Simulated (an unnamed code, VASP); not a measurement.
# TiAl3N4 (random alloy of the rock-salt TiN-AlN line, x = 0.75): VASP beside the unnamed code, part 2 of 2

Wanted: the spread between two codes on one cell, functional and k mesh. Of the first pair: The structure shown is the start of the unnamed-code relaxation below; VASP solves that cell, so the two are compared at the walk's first step.

VASP 6.6.1 and the unnamed code.

So far: Set-up; the unnamed code: relaxation, PBE.

## 3. VASP: single point, PBE, start cell, pair 1

Level of this step: PBE, no spin polarisation; plane waves and PAW (Ti_sv, N, Al) (VASP).

The same cell, functional, mesh and smearing now go to VASP, with its own data sets.

Lines of VASP's logs that name or quote its potential files are left out.

Input file INCAR:

```
SYSTEM = TiAl3N4
PREC = Accurate
ENCUT = 520
EDIFF = 1E-06
NELM = 120
ISMEAR = -1
SIGMA = 0.025
LREAL = Auto
ALGO = Normal
GGA = PE
NBANDS = 208
LASPH = .TRUE.
LORBIT = 11
LWAVE = .FALSE.
LCHARG = .FALSE.
ISIF = 2
GGA_COMPAT = .FALSE.
KPAR = 8
```

Input file POSCAR:

```
TiAl3N4
1.0
    8.2300000000      0.0000000000      0.0000000000
    0.0000000000      8.2300000000      0.0000000000
    0.0000000000      0.0000000000      8.2300000000
Ti N Al
8 32 24
Direct
    0.0039489672      0.9985054678      0.9987241798
    0.2500972053      0.2514216282      0.9973268530
    0.0021871203      0.9983353584      0.4996962333
    0.2472782503      0.0005710814      0.7540340219
    0.9994896719      0.7514337789      0.2520413123
    0.2504738761      0.5002916160      0.7483718104
    0.5012879708      0.5003280680      0.0001944107
    0.4992466586      0.7440826245      0.2525151883
    0.2473876063      0.0021020656      0.9944106926
    0.2493924666      0.2535479951      0.2449939247
    0.9973268530      0.9995747266      0.2478736330
    0.0027825030      0.2521871203      0.0012150668
    0.2477278250      0.9993560146      0.5012879708
    0.2479465371      0.2483718104      0.7499756987
    0.0017982989      0.9995261239      0.7478371810
    0.9984447145      0.2504617254      0.5051032807
    0.2491373026      0.4972174970      0.9991494532
    0.2522600243      0.7506925881      0.2521506683
    0.9992831106      0.5011907655      0.2498177400
    0.9966099635      0.7464884569      0.9987727825
    0.2450911300      0.4992588092      0.5020048603
    0.2495139733      0.7504495747      0.7509963548
    0.0009234508      0.5003037667      0.7527339004
    0.9984447145      0.7510328068      0.5001944107
    0.7517010936      0.9989064399      0.0029769137
    0.7504131227      0.2517982989      0.2476792224
    0.5007654921      0.0020656136      0.2479100851
    0.4960753341      0.2527339004      0.0009842041
    0.7547752126      0.9954799514      0.5030012151
    0.7521020656      0.2495625759      0.7485297691
    0.4984811665      0.0012758202      0.7472174970
    0.4997448360      0.2521142163      0.5018226002
    0.7514945322      0.5005589307      0.0016646416
    0.7553098420      0.7510692588      0.2497569866
    0.4972660996      0.4987363305      0.2475820170
    0.4995747266      0.7524058323      0.0005224787
    0.7521871203      0.5061360875      0.4994046173
    0.7492952612      0.7516524909      0.7492223572
    0.5031348724      0.4997326853      0.7485054678
    0.4998177400      0.7528189550      0.5008991495
    0.0042405832      0.2481530984      0.2507776428
    0.2492223572      0.9990643985      0.2527582017
    0.9983232078      0.2490400972      0.7483353584
    0.2481773998      0.2541069259      0.5001215067
    0.0002916160      0.5014945322      0.0007290401
    0.2481652491      0.5030376671      0.2512515188
    0.2527460510      0.7536938032      0.0053098420
    0.0003888214      0.5021263670      0.5007654921
    0.0005589307      0.7518469016      0.7494653706
    0.2529040097      0.7504495747      0.4990886999
    0.4991616039      0.0001093560      0.9984933171
    0.5009842041      0.2514459295      0.2473390036
    0.7493560146      0.0000850547      0.2466585662
    0.7508505468      0.2468043742      0.9999149453
    0.4999392467      0.9981166464      0.5030984204
    0.5039611179      0.2508140948      0.7470959903
    0.7470109356      0.0013365735      0.7519319563
    0.7519441069      0.2501093560      0.4995504253
    0.7496719320      0.4997083840      0.2500364520
    0.7505953827      0.7492831106      0.0012029162
    0.5053219927      0.4953948967      0.4984325638
    0.5001093560      0.7494532199      0.7532442284
    0.7469137303      0.5007654921      0.7512150668
    0.7513730255      0.7505953827      0.5006804374
```

Input file KPOINTS:

```
Automatic mesh
0
Gamma
2 2 2
0 0 0
```

PAW data sets: Ti_sv, N and Al (PBE family, release 64).

Run with:

```bash
$ mpirun -np 8 vasp_std
```

Numbers of over 12 decimals in the logs are rounded to 6 here.

Output:

```text
[banner, memory and clock lines left out]
running    8 mpi-ranks, on    1 nodes
[...]
|                                                                             |
|           W    W    AA    RRRRR   N    N  II  N    N   GGGG   !!!           |
|           W    W   A  A   R    R  NN   N  II  NN   N  G    G  !!!           |
|           W    W  A    A  R    R  N N  N  II  N N  N  G       !!!           |
|           W WW W  AAAAAA  RRRRR   N  N N  II  N  N N  G  GGG   !            |
|           WW  WW  A    A  R   R   N   NN  II  N   NN  G    G                |
|           W    W  A    A  R    R  N    N  II  N    N   GGGG   !!!           |
|                                                                             |
|     For optimal performance we recommend to set                             |
|       NCORE = 2 up to number-of-cores-per-socket                            |
|     NCORE specifies how many cores store one orbital (NPAR=cpu/NCORE).      |
|     This setting can greatly improve the performance of VASP for DFT.       |
|     The default, NCORE=1 might be grossly inefficient on modern             |
|     multi-core architectures or massively parallel machines. Do your        |
|     Unfortunately you need to use the default for GW and RPA                |
|     calculations (for HF NCORE is supported but not extensively tested      |
|     yet).                                                                   |
|                                                                             |

 LDA part: xc-table for (Slater+PW92), standard interpolation
 POSCAR, INCAR and KPOINTS ok, starting setup
[...]
entering main loop
       N       E                     dE             d eps       ncg     rms          rms(c)
DAV:   1     0.361985394919E+04    0.36199E+04   -0.14986E+05  3328   0.165E+03
DAV:   2     0.173459987536E+03   -0.34464E+04   -0.32469E+04  3352   0.474E+02
DAV:   3    -0.517383346086E+03   -0.69084E+03   -0.66910E+03  4328   0.194E+02
DAV:   4    -0.574064564325E+03   -0.56681E+02   -0.56336E+02  4672   0.573E+01
[...]
DAV:  28    -0.495719484443E+03   -0.16097E-05   -0.68534E-06  3216   0.847E-03    0.167E-02
DAV:  29    -0.495719481981E+03    0.24616E-05   -0.10229E-05  2696   0.927E-03    0.207E-03
DAV:  30    -0.495719481975E+03    0.57917E-08   -0.98338E-07  2072   0.247E-03
   1 F= -.49571948E+03 E0= -.49569399E+03  d E =-.509764E-01
```

From OUTCAR (step 3):

```text
  Total       18.3066121     16.6289152     15.9707541     -1.7741943     -0.6059792     -1.0876475
  in kB       52.6161487     47.7941779     45.9025170     -5.0993198     -1.7416816     -3.1260740
  external PRESSURE =      48.7709478 kB  Pullay stress =       0.0000000 kB

 POSITION                                       TOTAL-FORCE (eV/Angst)
 -----------------------------------------------------------------------------------
      0.03250      8.21770      8.21950         0.735983     -0.113608      0.034969
      2.05830      2.06920      8.20800        -0.161692      0.034563     -1.159768
      0.01800      8.21630      4.11250         0.385243     -0.515139     -0.252044
      2.03510      0.00470      6.20570        -0.953147      0.811788     -0.013672
      8.22580      6.18430      2.07430         0.314093      1.285216     -0.567046
      2.06140      4.11740      6.15910         0.458010     -0.932605      2.085004
      4.12560      4.11770      0.00160        -1.713243      0.325540     -0.191189
      4.10880      6.12380      2.07820         0.455984      0.452561     -1.068512
      2.03600      0.01730      8.18400         2.288309     -2.074290      2.994381
      2.05250      2.08670      2.01630         0.002886     -0.415471      2.532677
      8.20800      8.22650      2.04000         0.242394      2.002228      0.395422
      0.02290      2.07550      0.01000        -2.024470      1.118584     -0.423307
      2.03880      8.22470      4.12560         2.034962      0.035881     -2.029767
      2.04060      2.04410      6.17230         0.265259      0.393812     -2.023335
[...]
-----------------------------------------------------------------------------------
    total drift:                                0.018814      0.017784     -0.009530

  FREE ENERGIE OF THE ION-ELECTRON SYSTEM (eV)
  ---------------------------------------------------
  free  energy   TOTEN  =      -495.7194819753 eV

  energy  without entropy=     -495.6685055801  energy(sigma->0) =     -495.69399378

[... 1 further part left out ...]
```

The run ends at a pressure of 4.88 GPa, with forces up to 4.3 eV/Å.

## 4. Differences

Known differences besides the potentials themselves: the cutoff is 420 eV in the unnamed code and 520 eV in VASP (PREC = Accurate, projectors in real space). Total energies have different zeros and are not compared.

Forces on 7 of the 64 atoms, those with the largest forces and the largest differences (eV/Å; atoms numbered as in POSCAR):

| atom | unnamed code x, y, z | VASP x, y, z |
| --- | --- | --- |
| N9 | 2.267, -2.053, 2.972 | 2.288, -2.074, 2.994 |
| N10 | 0.004, -0.416, 2.514 | 0.003, -0.415, 2.533 |
| N13 | 2.017, 0.035, -2.013 | 2.035, 0.036, -2.030 |
| N17 | -1.021, 2.450, 1.739 | -1.040, 2.471, 1.758 |
| N24 | 0.354, -1.760, 1.734 | 0.353, -1.779, 1.754 |
| N28 | 2.357, -1.933, -0.517 | 2.375, -1.955, -0.516 |
| N35 | 0.398, -1.623, 2.174 | 0.397, -1.644, 2.194 |

The forces differ by 8.8 meV/Å r.m.s., which is 1.0 % of the r.m.s. force of 0.884 eV/Å (both taken over all components).

## 5. The unnamed code: relaxation, PBE

This run makes the geometry at which the two programs are then compared. The cell compared in this pair holds 564.27 Å³, against 557.44 Å³ for the pair before.

The structure compared here is the end of the unnamed-code relaxation.

This is the run of step 2 again, met here at its other cell.

## 6. VASP: single point, PBE, relaxed cell, pair 2

The same cell, functional, mesh and smearing now go to VASP, with its own data sets.

INCAR, as its differences from that of step 3:

```diff
@@ -2,3 +2,3 @@
 PREC = Accurate
-ENCUT = 520
+ENCUT = 600
 EDIFF = 1E-06
```

Input file POSCAR:

```
TiAl3N4
1.0
    8.2756010000     -0.0219820000     -0.0071400000
   -0.0219820000      8.2631560000     -0.0030200000
   -0.0071400000     -0.0030200000      8.2517820000
Ti N Al
8 32 24
Direct
    0.0120000000      0.0071400000      0.9944600000
    0.2515600000      0.2523100000      0.9884500000
    0.0065700000      0.9976500000      0.5049900000
    0.2418400000      0.0080600000      0.7568800000
    0.0018900000      0.7595400000      0.2489100000
    0.2550700000      0.4911100000      0.7622500000
    0.4876700000      0.4911300000      0.9959800000
    0.4983100000      0.7452800000      0.2454700000
    0.2626400000      0.9897900000      0.0127500000
    0.2504200000      0.2504100000      0.2568300000
    0.9993400000      0.0105600000      0.2507700000
    0.9910200000      0.2597300000      0.9976100000
    0.2579500000      0.9972700000      0.4920700000
    0.2499300000      0.2495200000      0.7361000000
    0.9883300000      0.0036600000      0.7491600000
    0.9989400000      0.2564800000      0.5017300000
    0.2386000000      0.5131900000      0.0148000000
    0.2503100000      0.7514200000      0.2533000000
    0.9976900000      0.4956200000      0.2528300000
    0.9981900000      0.7459000000      0.9931600000
    0.2501800000      0.5022800000      0.4936500000
    0.2496800000      0.7500100000      0.7497000000
    0.9927600000      0.4993100000      0.7492600000
    0.9999400000      0.7442000000      0.5072900000
    0.7450100000      0.9978000000      0.0025200000
    0.7500400000      0.2506800000      0.2508600000
    0.5028600000      0.0043900000      0.2519900000
    0.5095900000      0.2415400000      0.9979600000
    0.7449500000      0.9992200000      0.4972200000
    0.7497200000      0.2503100000      0.7479600000
    0.5078100000      0.0004100000      0.7483400000
    0.5015000000      0.2496500000      0.5007800000
    0.7535600000      0.5027900000      0.0018700000
    0.7501000000      0.7507200000      0.2502300000
    0.5009000000      0.4933200000      0.2562900000
    0.5019100000      0.7534300000      0.9931100000
    0.7500000000      0.5011000000      0.4980500000
    0.7504400000      0.7502600000      0.7489400000
    0.5083500000      0.4987200000      0.7419800000
    0.5008700000      0.7491200000      0.5052700000
    0.9995700000      0.2523800000      0.2514400000
    0.2557400000      0.0051200000      0.2510900000
    0.9923500000      0.2560400000      0.7483100000
    0.2518800000      0.2536500000      0.4970600000
    0.9963500000      0.5008200000      0.0020500000
    0.2455300000      0.4970200000      0.2531100000
    0.2498700000      0.7510400000      0.9979400000
    0.9994300000      0.5000100000      0.5005100000
    0.9988200000      0.7441000000      0.7510700000
    0.2536000000      0.7464900000      0.5048700000
    0.5029300000      0.0005200000      0.9987800000
    0.5010900000      0.2486000000      0.2526300000
    0.7480900000      0.0034400000      0.2489300000
    0.7504100000      0.2500900000      0.0003800000
    0.5011400000      0.9999600000      0.5011100000
    0.5069100000      0.2461200000      0.7462200000
    0.7483300000      0.9996400000      0.7512300000
    0.7498600000      0.2506200000      0.4986500000
    0.7520800000      0.4980400000      0.2495600000
    0.7502800000      0.7505500000      0.9969500000
    0.5010700000      0.4984100000      0.5005900000
    0.5009200000      0.7530600000      0.7492700000
    0.7498700000      0.5007800000      0.7507300000
    0.7479400000      0.7492500000      0.5023300000
```

KPOINTS is that of step 3.

Run with:

```bash
$ mpirun -np 8 vasp_std
```

Output:

```text
[banner, memory and clock lines left out]
running    8 mpi-ranks, on    1 nodes
[...]
[... a notice as in an earlier step ...]

 LDA part: xc-table for (Slater+PW92), standard interpolation
 POSCAR, INCAR and KPOINTS ok, starting setup
[...]
entering main loop
       N       E                     dE             d eps       ncg     rms          rms(c)
DAV:   1     0.387410306727E+04    0.38741E+04   -0.16236E+05  3328   0.184E+03
DAV:   2     0.240596067100E+03   -0.36335E+04   -0.34243E+04  3328   0.512E+02
DAV:   3    -0.514745921085E+03   -0.75534E+03   -0.72673E+03  4264   0.208E+02
DAV:   4    -0.579876279861E+03   -0.65130E+02   -0.64729E+02  4616   0.629E+01
[...]
DAV:  23    -0.499289634724E+03    0.54391E-05   -0.10928E-04  4808   0.256E-02    0.141E-02
DAV:  24    -0.499289633540E+03    0.11835E-05   -0.16372E-05  3880   0.102E-02    0.371E-03
DAV:  25    -0.499289633897E+03   -0.35646E-06   -0.17202E-06  1944   0.371E-03
   1 F= -.49928963E+03 E0= -.49927325E+03  d E =-.327619E-01
```

From OUTCAR (step 6):

```text
  Total       -0.7093351     -0.7342912     -0.6883385     -0.0306975     -0.0084388     -0.0045440
  in kB       -2.0140593     -2.0849186     -1.9544423     -0.0871614     -0.0239608     -0.0129020
  external PRESSURE =      -2.0178067 kB  Pullay stress =       0.0000000 kB

 POSITION                                       TOTAL-FORCE (eV/Angst)
 -----------------------------------------------------------------------------------
      0.09205      0.05573      8.20596        -0.008031     -0.002567      0.010580
      2.06921      2.07636      8.15392        -0.006350     -0.008388      0.014631
      0.02883      8.24207      4.16401         0.000227     -0.001236     -0.010018
      1.99579      0.05900      6.24386         0.006126     -0.012997     -0.005804
     -0.00283      6.27540      2.05164        -0.001267      0.003253      0.000736
      2.09462      4.05021      6.28662        -0.004531      0.016983     -0.009842
      4.01786      4.04456      8.21364         0.012927      0.009915      0.004230
      4.10568      6.14667      2.01976         0.002722      0.000239     -0.001679
      2.15166      8.17298      0.10035         0.023751     -0.019985      0.020396
      2.06504      2.06290      2.11676         0.000100      0.000837      0.013704
      8.26812      0.06453      2.06213        -0.003048      0.021096     -0.002485
      8.18845      2.12139      8.22420        -0.014945      0.020377     -0.001514
      2.10926      8.23344      4.05560         0.020014     -0.001071     -0.017730
      2.05758      2.05411      6.07160         0.000494     -0.000420     -0.020514
[...]
-----------------------------------------------------------------------------------
    total drift:                               -0.010935      0.004171     -0.006632

  FREE ENERGIE OF THE ION-ELECTRON SYSTEM (eV)
  ---------------------------------------------------
  free  energy   TOTEN  =      -499.2896338967 eV

  energy  without entropy=     -499.2568720230  energy(sigma->0) =     -499.27325296

[... 1 further part left out ...]
```

The run ends at a pressure of -0.20 GPa, with forces up to 0.040 eV/Å.

## 7. Differences

What differs besides the data sets and the points named for the pairs above, as far as they apply: the cutoff is 420 eV in the unnamed code and 600 eV in VASP (PREC = Accurate, projectors in real space). Total energies have different zeros and are not compared.

Compared:

| quantity | unnamed code | VASP | difference |
| --- | --- | --- | --- |
| pressure (GPa) | 0.02 | -0.20 | +0.22 |

The largest component of a force difference here is 25 meV/Å.

## 8. Outcome

| Quantity | Value |
| --- | --- |
| r.m.s. force difference (single point, PBE, start cell, pair 1) | 1.00 % of the r.m.s. force |
| difference in pressure (single point, PBE, relaxed cell, pair 2) | 0.22 GPa |
| r.m.s. force difference (single point, PBE, relaxed cell, pair 2) | 8.8 meV/Å |

In words: The r.m.s. force difference is 8.8 meV/Å (single point, PBE, relaxed cell, pair 2), within the 12 meV/Å picked in this series as the mark of a large difference. Such differences can come from data sets, numerical settings and the points named under the comparisons, not from the functional's error against experiment.

[Lines on the potential files, build, host, timing and source positions are cut from VASP's logs without a mark.]

[Logs are printed without paths, hosts, clocks, repeated set-up lines and the standing remarks that a program may print on its own settings, such as how far it seeks lower states.]

[Hosts, paths, dates, database ids (printed as entryN), source tags and the programs' standing remarks are cut or masked in the printed files.]

[VASP runs that did not converge can be left out without a line of their own.]
